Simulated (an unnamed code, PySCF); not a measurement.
Gas-phase reaction (SMILES): CC(C)C[SiH2]Cl + 3 C (CH4) + [SiH4] (SiH4) → 3 CC (C2H6) [ethane] + C[SiH3] [methylsilane] + [SiH3]Cl; bond separation energy.

Structures are relaxed separately at B3LYP-D3(BJ)/def2-TZVP in the unnamed code, one conformer each, not searched for the lowest. Cores are frozen in the correlated levels unless marked. No spin-orbit coupling. Non-relativistic. Basis-set limits of correlation are two-point, X^-3; Hartree-Fock from the larger set. [CCSD(T)-MP2]/basis is that difference in the basis named. Thermal terms are rigid-rotor harmonic-oscillator values from B3LYP-D3(BJ) frequencies (unnamed code or PySCF) at 298.15 K and 1 atm. 1 Eh = 627.5095 kcal/mol.

| species | E, RI-MP2/CBS(cc-pV(T+d)Z,cc-pV(Q+d)Z)+[CCSD(T)-MP2]/cc-pV(T+d)Z (unnamed code) (Eh) | E, PBE/def2-TZVPD (unnamed code) (Eh) | H - E (Eh) |
|---|---|---|---|
| CC(C)C[SiH2]Cl | -907.75014 | -908.30592 | 0.15038 |
| C (CH4) | -40.46125 | -40.46301 | 0.04840 |
| CC (C2H6) | -79.71807 | -79.73096 | 0.07887 |
| C[SiH3] | -330.73641 | -331.00719 | 0.06602 |
| [SiH3]Cl | -750.69114 | -751.20903 | 0.03058 |
| [SiH4] (SiH4) | -291.46100 | -291.72111 | 0.03520 |

### Question
Work out ΔE and ΔH at 298.15 K at the first level, then ΔH at the second.

### Answer

1. ΔE = [3×(-79.71807) + (-330.73641) + (-750.69114)] - [(-907.75014) + 3×(-40.46125) + (-291.46100)] = 0.01313 Eh = 8.2 kcal/mol at RI-MP2/CBS(cc-pV(T+d)Z,cc-pV(Q+d)Z)+[CCSD(T)-MP2]/cc-pV(T+d)Z.
2. The terms H - E add up to 0.00243 Eh, so ΔH = (0.01313 + (0.00243))×627.5095 = 9.8 kcal/mol.
3. At PBE/def2-TZVPD the same steps give ΔE = 4.4 and ΔH = 5.9 kcal/mol, a shift of -3.9 from the first level.
4. These values are not checked against measurement here, since the tables used lack a sound gas-phase enthalpy of formation for at least one species.
